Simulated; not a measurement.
Worked example: self-consistent single point of Sb2Pt (Pa-3, 12 atoms in the cell) in the unnamed code

Method: PBE, PAW files (plane waves; the unnamed code).

Input as run:

Input for the unnamed code:
```yaml
# Sb2Pt
crystal:
  lattice:
    - [6.564768, 0.000000, 0.000000]
    - [0.000000, 6.564768, 0.000000]
    - [0.000000, 0.000000, 6.564768]
  atoms:
    - { symbol: Sb, position: [0.375250, 0.124750, 0.875250] }
    - { symbol: Sb, position: [0.624750, 0.875250, 0.124750] }
    - { symbol: Sb, position: [0.124750, 0.875250, 0.375250] }
    - { symbol: Sb, position: [0.875250, 0.124750, 0.624750] }
    - { symbol: Sb, position: [0.875250, 0.375250, 0.124750] }
    - { symbol: Sb, position: [0.124750, 0.624750, 0.875250] }
    - { symbol: Sb, position: [0.624750, 0.624750, 0.624750] }
    - { symbol: Sb, position: [0.375250, 0.375250, 0.375250] }
    - { symbol: Pt, position: [0.000000, 0.500000, 0.500000] }
    - { symbol: Pt, position: [0.500000, 0.500000, 0.000000] }
    - { symbol: Pt, position: [0.500000, 0.000000, 0.500000] }
    - { symbol: Pt, position: [0.000000, 0.000000, 0.000000] }
basis:
  ecutwfc: 420.0
kpoints:
  mp_grid: { grid: [5, 5, 5] }
hamiltonian:
  xc: pbe
  pseudopotentials: { paw: { folder: ./paw }, kind: paw }
scf:
  occupations: { method: cold, width: 0.136 }
output:
  forces: true
  eigenvalues: true
  stress: true
```

Output (repeated stretches shortened):

```
WARN dft: RAYON_NUM_THREADS=1 ignored (pool sized by the plan → 1); use --threads N
Pseudopotentials: kind: paw
Pseudopotential: Sb, paw, valence charge 15
Pseudopotential: Pt, paw, valence charge 18
Crystal: 12 atoms, lattice volume = 282.916 Å³
Basis set: ecut = 420 eV, 5497 PW (Γ), exchange–correlation on 90×90×90 points (8 copies of the dense FFT grid, shifted against one another)
Bands: 116, of which v1, the nominal top of the filled ones, is band 96 counted from 1 (95 counted from 0)
Symmetry: 24 space group operations
Space group: Pa-3 (ITA 205), of the structure as read, at distance tolerance 6.6e-5 Å
k-points: 11 of 125
Initial density: superposition of atomic densities (chi_scale 0.1, normalization cell, long waves kept (reshape's long-wave potential 0.00 eV rms))
Initial wavefunctions: pseudopotential atomic-orbital guess
Eigensolver: davidson
Functional: x = pbe(κ = 0.804, μ = 0.2195149727645171), c = pbe(β = 0.06672455060314922)
SCF iter   1: F=—  HF=-101985.880295 eV  |F-HF|=—  |Δ(HF+E_count)|=         —  Δρ=8.56e-2  dr2=2.83e1  ethr=3.10e-3  ⟨swp⟩=6.5  Hψ=4961  notcnv=0  defer=8
all-band conjugate gradients solve this SCF's bands
preconditioner: auto → Resta (q_TF=auto, 2.558 Å⁻¹)
SCF iter   2: F=—  HF=-101981.845675 eV  |F-HF|=—  |Δ(HF+E_count)|=    4.03e0  S|Δr|=   3.53e-4  Δρ=3.77e-2  dr2=5.40e0  ethr=3.10e-3  ⟨swp⟩=2.0  Hψ=1854  notcnv=0  defer=131
SCF iter   3: F=—  HF=-101981.006734 eV  |F-HF|=—  |Δ(HF+E_count)|=   8.39e-1  S|Δr|=    0.00e0  Δρ=5.88e-3  dr2=7.74e-2  ethr=2.81e-3  ⟨swp⟩=2.0  Hψ=1555  notcnv=0  defer=131
SCF iter   4: F=—  HF=-101981.007072 eV  |F-HF|=—  |Δ(HF+E_count)|=   3.38e-4  S|Δr|=    0.00e0  Δρ=7.11e-4  dr2=1.44e-3  ethr=4.03e-5  ⟨swp⟩=2.2  Hψ=1902  notcnv=0  defer=122
SCF iter   5: F=—  HF=-101981.007423 eV  |F-HF|=—  |Δ(HF+E_count)|=   3.51e-4  S|Δr|=    0.00e0  Δρ=2.19e-4  dr2=1.86e-4  ethr=7.50e-7  ⟨swp⟩=2.0  Hψ=2159  notcnv=0  defer=122
SCF iter   6: F=—  HF=-101981.007448 eV  |F-HF|=—  |Δ(HF+E_count)|=   2.53e-5  S|Δr|=    0.00e0  Δρ=6.36e-5  dr2=1.14e-5  ethr=9.69e-8  ⟨swp⟩=2.0  Hψ=2029  notcnv=0  defer=122
SCF iter   7: F=—  HF=-101981.007361 eV  |F-HF|=—  |Δ(HF+E_count)|=   8.73e-5  S|Δr|=    0.00e0  Δρ=1.96e-5  dr2=1.09e-6  ethr=5.95e-9  ⟨swp⟩=2.0  Hψ=2035  notcnv=0  defer=122
SCF iter   8: F=-101981.007362 eV  HF=-101981.007362 eV  |F-HF|=1.13e-8  |Δ(HF+E_count)|=   6.15e-7  S|Δr|=    0.00e0  Δρ=3.37e-6  dr2=3.45e-8  ethr=5.21e-11  ⟨swp⟩=10.3  Hψ=7067  notcnv=0
SCF 1 converged in 8 iterations: F = -101981.007362 eV  dr2 = 3.45e-8
SCF converged after 8 iterations
Stability not checked (fill_not_monotonic)
Free energy (F): -101981.007362 eV
Harris-Foulkes:  -101981.007362 eV  (|F-HF|=1.13e-8)
Internal energy: -101981.009094 eV  (E = F + TS)
E sigma→0 (E₀):  -101981.007939 eV
Entropy (-TS):   0.001733 eV (0.144 meV/atom)
Fermi energy:    13.684966 eV
--- Per-component energies (eV) ---
  E_band       = -2124.676729
  E_kinetic    = 3687.794244
  E_local      = -19980.425174  (includes V_loc(G=0)·N_el)
  E_nonlocal   = 3935.705766
  E_hartree    = 8094.227009
  E_xc         = -1719.452673
  E_vxc        = -1811.980579  (∫ρ·V_xc dr)
  E_paw        = -74295.356994  (= ΣΔE_a)
  E_vpaw       = -4144.226399  (= ΣTr[D̂ρ^β])
  E_aug_tail   = 0.005439  (compensation charges beyond the density's cutoff)
  E_ewald      = -21703.506711
  E_smearing   = 0.001733  (= −TS)
  E_closure    = 0.000000  (closes the sum)
  Σ components = -101981.007362   (vs F -101981.007362, Δ=0.00e0)
--- Forces (eV/Å), atoms counted from 1 ---
  atom   1  Sb    -0.04071294     0.04071294    -0.04071294
  atom   2  Sb     0.04071294    -0.04071294     0.04071294
  atom   3  Sb     0.04071294    -0.04071294    -0.04071294
  atom   4  Sb    -0.04071294     0.04071294     0.04071294
  atom   5  Sb    -0.04071294    -0.04071294     0.04071294
  atom   6  Sb     0.04071294     0.04071294    -0.04071294
  atom   7  Sb     0.04071294     0.04071294     0.04071294
  atom   8  Sb    -0.04071294    -0.04071294    -0.04071294
  atom   9  Pt     0.00000000    -0.00000000    -0.00000000
  atom  10  Pt     0.00000000    -0.00000000     0.00000000
  atom  11  Pt     0.00000000    -0.00000000     0.00000000
  atom  12  Pt     0.00000000    -0.00000000    -0.00000000
  max |Σ_I F_I| component: 4.86e-17 eV/Å
--- Stress (GPa, compression-positive) ---
       -0.565210      -0.000000       0.000000
       -0.000000      -0.565210       0.000000
        0.000000       0.000000      -0.565210
  P = ⅓ Tr σ = -0.5652 GPa (-5.652 kbar)
  The stress holds the Pulay correction. Without it, at fixed plane waves, as pw.x and ABINIT print it: P = -0.5980 GPa
--- Band table (eV; the first three rows and the last of 11) ---
  k-point 0: bands = ["-85.1886", "-85.1886", "-85.1886", "-85.1886", "-39.3726", "-39.3726", "-39.3726", "-39.3722", "-39.3722", "-39.3722", "-39.3722", "-39.3722", "-39.2440", "-39.2439", "-39.2439", "-39.2439", "-15.4461", "-15.4461", "-15.4461", [...]
  k-point 1: bands = ["-85.1886", "-85.1886", "-85.1886", "-85.1886", "-39.3725", "-39.3725", "-39.3725", "-39.3723", "-39.3722", "-39.3722", "-39.3722", "-39.3722", "-39.2440", "-39.2439", "-39.2439", "-39.2439", "-15.4459", "-15.4458", "-15.4451", [...]
  k-point 2: bands = ["-85.1886", "-85.1886", "-85.1886", "-85.1886", "-39.3725", "-39.3725", "-39.3725", "-39.3724", "-39.3723", "-39.3723", "-39.3722", "-39.3722", "-39.2440", "-39.2440", "-39.2439", "-39.2439", "-15.4455", "-15.4454", "-15.4426", [...]
  k-point 10: bands = ["-85.1886", "-85.1886", "-85.1886", "-85.1886", "-39.3725", "-39.3725", "-39.3725", "-39.3725", "-39.3722", "-39.3722", "-39.3722", "-39.3722", "-39.2440", "-39.2439", "-39.2439", "-39.2439", "-15.4420", "-15.4419", [...]
```

The run converged in 8 iterations.

The starting cell comes from a database of computed structures (which also holds hypothetical and non-ambient phases and stackings), without a prior relaxation at this level. Its lattice was rescaled by a random factor within 2.5 % of one. Spin-orbit coupling is off. Spin polarisation is off. The unnamed code's pressure includes its estimate of the finite-basis (Pulay) stress.
